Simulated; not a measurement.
Spectroscopic constants of CoH, multiplicity 5 (not the ground state: that is measured with 2S+1 = 3). No spin–orbit coupling. Co is treated without relativity.

Constants: fifth-degree fit in 1/R to seven points, most abundant isotopes. In def2 and cc sets the state is the lowest found near the PBE0 minimum, followed along R.

Correlated levels freeze the inner cores; with def2 sets outer-core shells near the valence are correlated too.

Codes used: the program with Gaussian orbitals. Each number belongs to the level named beside it.

Q: What bond length and harmonic frequency does PBE/def2-TZVPP give?

A: r_e = 1.631 Å, ω_e = 1553 cm⁻¹.

Q: What bond length and harmonic frequency does wB97X-V/def2-TZVPP give?

A: r_e = 1.623 Å, ω_e = 1690 cm⁻¹.

Q: What bond length and harmonic frequency does CCSD(T)/def2-TZVPP give?

A: r_e = 1.624 Å, ω_e = 1657 cm⁻¹.
